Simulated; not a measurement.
Space group P6₄22 (No. 181); a = 3.0657 Å, b = 3.0657 Å, c = 7.0311 Å, α = 90.00°, β = 90.00°, γ = 120.00°

```
atom  site  symmetry       x       y       z
----  ----  --------  ------  ------  ------
Si      3c       222  0.5000  0.0000  0.0000
C       3d       222  0.5000  0.0000  0.5000
```

In the conventional cell, repeated periodically, the C atom at (0.5000, 0.0000, 0.5000) of the first cell is removed; no atom relaxes.

Task: What space group results, and how do the sites split?

Result: Orthorhombic, point group 222 (order 4, from 12), Pearson symbol oS10. Sites in one of the equivalent settings:

Space group C222 (No. 21); a = 3.066 Å, b = 5.310 Å, c = 7.031 Å, α = β = γ = 90.00°

```csv
atom,site,symmetry,x,y,z
Si,4k,..2,0.2500,0.2500,0.6667
Si,2b,222,0.0000,0.5000,0.0000
C,4k,..2,0.2500,0.2500,0.1667
```

Cell and atoms are relaxed ones (PBEsol, not spin-polarised, no dispersion term). The cell is a decorated prototype, which may or may not be a known phase. Analysis: spglib and pymatgen, 0.01 Å.
